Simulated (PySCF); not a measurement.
Gas-phase reaction: SiI4 + SiCl4 = 2 SiI2 + 4 Cl

Computed with PySCF and rigid-rotor harmonic-oscillator thermochemistry at 1 bar. † marks an energy on the PBE0/def2-TZVP geometry and frequencies; other levels use their own. CCSD(T) freezes the core. Open shells (unrestricted): Cl (multiplicity 2, electronic degeneracy 6); the rest are closed-shell singlets. Spin-orbit splitting is ignored; it lowers the true energy and changes the entropy of Cl. B3LYP is the form with VWN-RPA correlation. I: scalar-relativistic def2 core potential, no spin-orbit coupling. CCSD(T) isn't extrapolated to the basis-set limit. The harmonic model lacks anharmonicity and excited electronic states, which grow with temperature; levels with a mode under 35 cm⁻¹ are left out. Soft modes under 120 cm⁻¹ make the harmonic entropy rough for SiI4, SiI2.

ΔH° and ΔS° at 298 K: B3LYP/def2-TZVP† 1330 kJ, 570 J/K; CCSD(T)/def2-SVP† 1289 kJ, 570 J/K; PBE0/def2-QZVP† 1438 kJ, 570 J/K; PBE0/def2-SVP† 1406 kJ, 570 J/K; PBE0/def2-TZVP 1440 kJ, 570 J/K; r2SCAN/def2-TZVP† 1475 kJ, 570 J/K.

**Question.** With the heat capacities included, give log10 K (1 bar) at 600, 800, 1200, 1400, 1800 K from B3LYP/def2-TZVP†, CCSD(T)/def2-SVP†, PBE0/def2-QZVP†, PBE0/def2-SVP†, PBE0/def2-TZVP, r2SCAN/def2-TZVP†.

**Answer.** 
```
T (K)  B3LYP/def2-TZVP†  CCSD(T)/def2-SVP†  PBE0/def2-QZVP†  PBE0/def2-SVP†  PBE0/def2-TZVP  r2SCAN/def2-TZVP†
-----  ----------------  -----------------  ---------------  --------------  --------------  -----------------
600               -86.1              -82.5            -95.4           -92.7           -95.6              -98.7
800               -57.2              -54.5            -64.2           -62.1           -64.3              -66.6
1200              -28.4              -26.6            -33.1           -31.7           -33.1              -34.7
1400              -20.2              -18.6            -24.2           -23.0           -24.3              -25.6
1800               -9.3               -8.1            -12.4           -11.5           -12.5              -13.5
```
